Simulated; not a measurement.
**AsPb2 (built on the sites of a database entry of Sr2N): relaxing the cell for a phonon run**

Wanted: the relaxed cell of AsPb2 (built on the sites of a database entry of Sr2N).

Method: DFT PBEsol, scalar-relativistic, plane waves, PAW.

Report form: the programs' logs are mostly left out.

The structure was built from a prototype and need not be the compound's stable phase.

### Step 1. The starting structure

Symmetry: R-3m, No. 166, trigonal system. The conventional cell has a = 3.161 Å, b = 3.161 Å, c = 16.461 Å, α = 90.00°, β = 90.00°, γ = 120.00°. Nearest to Pb lie 3 As at 2.15 Å. Nearest to As lie 6 Pb at 2.15 Å. Farther neighbours are not listed.

### Step 2. Probe on a coarse mesh

A quick single point on a coarse mesh tells whether the cell has a gap and how far it is from rest, which sets the k mesh and smearing that follow.

Input file input.yaml:

```yaml
crystal:
  lattice:
    - [1.58071, 0.91263, 5.48696]
    - [-1.58071, 0.91263, 5.48696]
    - [0.0, -1.82525, 5.48696]
  atoms:
    - { symbol: Pb, position: [0.2639, 0.2639, 0.2639] }
    - { symbol: Pb, position: [0.7361, 0.7361, 0.7361] }
    - { symbol: As, position: [0.0, 0.0, 0.0] }
kpoints:
  mp_grid: { grid: [6, 6, 6] }
hamiltonian:
  xc: pbesol
scf:
  occupations: { method: gaussian, width: 0.1 }
output:
  forces: true
  stress: true
  eigenvalues: true
```

Run with:

```bash
> dft run input.yaml --threads 4 --pin off --max-ram 14336MiB --backend cpu --events-out ev --progress --plain --runs-dir out
```

Wall time 0.81 s (4 threads of Intel Xeon 6975P-C (Granite Rapids), shared host); peak memory 0.41 GiB.

Numbers from this step:

| Item | Value |
| --- | --- |
| pressure | 215.2 GPa |
| volume per atom | 15.83 Å³ |
| gap on the k-mesh | 0 eV |

The coarse mesh shows no gap and a pressure of 215.2 GPa.

### Step 3. Coarse relaxation

A rough relaxation comes first, because large forces or stress need no tight tolerances yet.

Edit input.yaml of step 2 so:

```diff
@@ -10,3 +10,3 @@
 kpoints:
-  mp_grid: { grid: [6, 6, 6] }
+  mp_grid: { grid: [9, 9, 9] }
 hamiltonian:
@@ -19 +19,6 @@
   eigenvalues: true
+relax:
+  adjacent_minimum: "off"
+  f_tol: 0.05
+  max_steps: 80
+  cell: { stress_tol: 0.5 }
```

The job ended after 20 s (4 threads; peak memory 0.55 GiB; 74 s of CPU time).

Step by step:

```
step  energy less that of the first step (eV)  largest force component (eV/Å)  pressure (GPa)  volume (Å³)
   1                                   0.0000                         24.0799          214.04        47.49
   2                                 -12.3345                         10.9959           98.43        53.52
   3                                 -16.6982                          5.1703           53.34        58.63
   4                                 -18.8931                          2.3324           25.03        66.15
   5                                 -19.8104                          0.9260            8.25        74.46
   6                                 -20.0016                          0.2235            1.11        78.99
   7                                 -20.0145                          0.0778           -0.38        79.93
   8                                 -20.0171                          0.0574            0.06        79.17
   9                                 -20.0177                          0.0104            0.05        79.30
 10*                                 -20.1952                          0.0039            3.90        79.30
  11                                 -20.2733                          0.0106            1.90        82.57
  12                                 -20.3136                          0.1313            0.06        86.49
  13                                 -20.3162                          0.0182           -0.08        86.27
 14*                                 -20.3172                          0.0182           -0.08        86.27
```

Relaxation steps marked * repeat the geometry before them on a plane-wave basis chosen anew for their cell, so energy and pressure can jump there.

The run keeps the 12 symmetry operations that it works with, so distortions that break them were not tested.

| cell as run | before | after | change |
| --- | --- | --- | --- |
| a (Å) | 5.783 | 6.455 | +11.6 % |
| b (Å) | 5.783 | 6.455 | +11.6 % |
| c (Å) | 5.783 | 6.455 | +11.6 % |
| α (°) | 31.73 | 36.75 | +15.8 % |
| β (°) | 31.73 | 36.75 | +15.8 % |
| γ (°) | 31.73 | 36.75 | +15.8 % |
| volume (Å³/atom) | 15.83 | 28.76 | +81.6 % |

The atoms that moved most (Å, as changes of fractional coordinates times the final cell):

```csv
atom,dx,dy,dz,length
Pb1,0.000,0.000,-0.474,0.474
Pb2,0.000,0.000,0.474,0.474
```

The relaxed structure:

```
Pb As
1.0
     2.03516    1.17500    6.01242
    -2.03516    1.17500    6.01242
     0.00000   -2.35000    6.01242
Pb As
2 1
Cartesian
  0.0000 0.0000 4.2857
  0.0000 0.0000 13.7516
  0.0000 0.0000 0.0000
```

Numbers from this step:

```yaml
pressure: -0.08435 GPa
volume_per_atom: 28.76 Å³
```

In this step the volume went from 15.83 to 28.76 Å³/atom.

### Step 4. Relaxation

Harmonic phonons are second derivatives at a point where the forces vanish, and they are wanted at zero stress, so atoms and cell are relaxed first.

input.yaml, the sections that differ from step 3:

```yaml
crystal:
  lattice:
    - [2.0351587549, 1.1750012813, 6.0124159462]
    - [-2.0351587549, 1.1750012813, 6.0124159462]
    - [0.0, -2.3499970837, 6.0124170169]
  atoms:
    - { symbol: Pb, position: [0.2376020442, 0.2376020442, 0.2376020442] }
    - { symbol: Pb, position: [0.7623979558, 0.7623979558, 0.7623979558] }
    - { symbol: As, position: [0.0, 0.0, 0.0] }
kpoints:
  mp_grid: { grid: [12, 12, 12] }
relax:
  adjacent_minimum: "off"
  f_tol: 0.005
  max_steps: 80
  cell: { stress_tol: 0.05 }
# hamiltonian, scf, output: as in step 3
```

The job ended after 17 s (4 threads; peak memory 0.68 GiB; 64 s of CPU time).

Relaxation path:

| step | energy less that of the first step (eV) | largest force component (eV/Å) | pressure (GPa) | volume (Å³) |
| --- | --- | --- | --- | --- |
| 1 | 0.0000 | 0.0559 | -0.21 | 86.27 |
| 2 | -0.0010 | 0.0604 | -0.03 | 85.37 |
| 3 | -0.0015 | 0.0006 | 0.01 | 85.55 |
| 4* | -0.0014 | 0.0006 | 0.01 | 85.55 |

Relaxation steps marked * repeat the geometry before them on a plane-wave basis chosen anew for their cell, so energy and pressure can jump there.

Forces are held to the 12 operations that the run works with; a distortion that breaks them can't arise in this run.

```csv
"conventional cell, symmetrised",before,after,change
a (Å),4.070,4.051,-0.5 %
b (Å),4.070,4.051,-0.5 %
c (Å),18.037,18.058,+0.1 %
volume (Å³/atom),28.76,28.52,-0.8 %
```

The atoms that moved most (Å, as changes of fractional coordinates times the final cell):

| atom | dx | dy | dz | length |
| --- | --- | --- | --- | --- |
| Pb2 | 0.000 | 0.000 | 0.010 | 0.010 |
| Pb1 | 0.000 | 0.000 | -0.010 | 0.010 |

Final coordinates:

```
Pb As
1.0
     2.02553    1.16944    6.01931
    -2.02553    1.16944    6.01931
     0.00000   -2.33887    6.01931
Pb As
2 1
Direct
  0.23704 0.23704 0.23704
  0.76296 0.76296 0.76296
  0.00000 0.00000 0.00000
```

Numbers from this step:

| Quantity | Value |
| --- | --- |
| pressure | 0.01014 GPa |
| volume per atom | 28.52 Å³ |

In this step the volume went from 28.76 to 28.52 Å³/atom.

### Step 5. Relaxing to small forces for the phonons

Phonons need a cell at rest on their own settings, so the relaxation is repeated with tight tolerances on forces and stress, using the mesh and the filling of the phonon run that follows.

Input file input.yaml:

```yaml
crystal:
  lattice:
    - [2.0255263148, 1.1694399915, 6.0193105494]
    - [-2.0255263148, 1.1694399915, 6.0193105494]
    - [0.0, -2.3388744979, 6.0193116151]
  atoms:
    - { symbol: Pb, position: [0.2370369505, 0.2370369505, 0.2370369505] }
    - { symbol: Pb, position: [0.7629630495, 0.7629630495, 0.7629630495] }
    - { symbol: As, position: [0.0, 0.0, 0.0] }
kpoints:
  mp_grid: { grid: [12, 12, 12] }
hamiltonian:
  xc: pbesol
scf:
  occupations: { method: methfessel_paxton, width: 0.2 }
output:
  forces: true
  stress: true
  eigenvalues: true
  write_density: true
  write_potential: true
  elf: true
  volumetric_format: npy
relax:
  adjacent_minimum: "off"
  f_tol: 0.001
  max_steps: 60
  cell: { stress_tol: 0.01 }
```

Run time: 16 s. Hardware: 4 threads; peak memory 0.7 GiB; 57 s of CPU time.

Little changed from the start: no atom moved by 0.005 Å and no cell edge by 0.1 %.

This step gave:

```yaml
pressure: -0.003549 GPa
volume_per_atom: 28.53 Å³
```

Electrostatic potential energy in the ac plane of the cell as run, not the conventional one, at fractional y = 0.000, with atoms of As within 0.2 Å of it. With pseudopotentials it is smooth inside the atoms' cores, unlike the true potential.

Values in eV, 9 rows by 16 columns, each cell a mean:
```
  8  12  -2   1  10  10   8   8   9  10  11  12  12  11   2   0
  2  -2  -5  -7   4   9   8   2  -4  -2   6  10  12  13  12  10
 11  10   7   5   7  10  10   7  -5 -18 -17  -7   6  11  12  12
 10   8   7   7   9  11  12  12   9   1 -13 -19 -12   3  10  11
 10   8   2  -7  -6   2   9  12  13  12   8   2  -4  -1   6   9
 11  11   8  -2 -17 -19 -10   3  10  12  12  10   9   8   8   9
 12  12  12  10   4  -9 -18 -14   2   9  10   7   2   2   6  10
  3  10  13  13  12  10   5   0   1   6   9   8  -3  -6   0  -1
  7  -1   5  11  12  12  11  10   9   9  10  11   8  -3   5  12
```
Columns run along a (6.5 Å; values clipped at the 3rd and 97th percentile), rows up along c (6.5 Å). Atoms in or near the plane, at fractional coordinates: As at (0.00, 0.00).

Valence density in the ac plane of the cell as run, not the conventional one, at fractional y = 0.000, with atoms of As within 0.2 Å of it. It is the smooth field of the valence electrons, not physical close to the nuclei.

Ten steps, logarithmic in the rise over the least value, from '_' (0 e/Å³) to '@' (23 e/Å³), each cell a mean:
```
@@@@**::..____________________..--##
**%%##==::..__......____________..--
::==++==::........::....__________..
..::::--::........::--::..__________
__............__..::----::..________
____........______..::----::..______
____......__________..::----::..____
__..........__________..::--::....__
____..::::::..__________..::::::..__
____..::----::..__________........__
______..::----::..________......____
________..------::..____........____
__________..::----::........::::....
..__________..::::::......::------::
::..__________..............--++**++
**--..____________....____..::++%%@@
@@##--..____________________..--##@@
```
Columns run along a (6.5 Å), rows up along c (6.5 Å). Atoms in or near the plane, at fractional coordinates: As at (0.00, 0.00).

ELF in the ac plane of the cell as run, not the conventional one, at fractional y = 0.000, with atoms of As within 0.2 Å of it. It is the smooth field of the valence electrons, not physical close to the nuclei.

Values, 9 rows by 16 columns, each cell a mean:
```
0.33 0.29 0.54 0.62 0.44 0.28 0.29 0.31 0.30 0.26 0.20 0.16 0.19 0.37 0.57 0.51
0.58 0.59 0.59 0.65 0.63 0.46 0.31 0.34 0.39 0.40 0.36 0.28 0.16 0.12 0.22 0.42
0.27 0.41 0.54 0.61 0.62 0.55 0.36 0.29 0.36 0.40 0.41 0.41 0.36 0.25 0.15 0.17
0.26 0.30 0.31 0.33 0.36 0.35 0.26 0.19 0.22 0.32 0.38 0.40 0.42 0.38 0.29 0.21
0.24 0.32 0.38 0.39 0.36 0.31 0.23 0.15 0.12 0.18 0.26 0.32 0.36 0.37 0.35 0.28
0.21 0.22 0.33 0.40 0.42 0.40 0.38 0.30 0.22 0.25 0.37 0.42 0.40 0.34 0.30 0.27
0.23 0.15 0.16 0.28 0.38 0.41 0.41 0.40 0.33 0.31 0.48 0.62 0.65 0.62 0.54 0.40
0.56 0.39 0.18 0.12 0.19 0.29 0.36 0.38 0.36 0.31 0.35 0.55 0.66 0.60 0.52 0.57
0.36 0.55 0.54 0.33 0.18 0.18 0.22 0.26 0.28 0.28 0.26 0.30 0.52 0.62 0.42 0.25
```
Columns run along a (6.5 Å), rows up along c (6.5 Å). Atoms in or near the plane, at fractional coordinates: As at (0.00, 0.00).

The largest force component left is 0.57 meV/Å and the pressure is -0.004 GPa, within the tolerances set. The cell now holds 28.53 Å³/atom.

### Step 6. What came out

```
space group after relaxation (within 0.01 Å) : R-3m
lattice constant a                           : 4.050 Å
lattice constant b                           : 4.050 Å
lattice constant c                           : 18.073 Å
volume per atom                              : 28.5 Å³
```

The largest force component left is 0.57 meV/Å and the pressure is -0.004 GPa, within the tolerances set. The cell now holds 28.53 Å³/atom. The relaxation keeps the symmetry of its start, so it says nothing on stability against lower symmetry. The runs are without spin polarisation, although the cell has an odd electron count. Spin-orbit coupling is left out, which can matter for the heavy elements here. The starting cell was built on a prototype and not taken from a measurement, so the phase need not exist.

[Logs are printed without paths, hosts, clocks, repeated set-up lines and the standing remarks that a program may print on its own settings, such as how far it seeks lower states.]

[Hosts, paths, dates, database ids (printed as entryN), source tags and the programs' standing remarks are cut or masked in the printed files.]
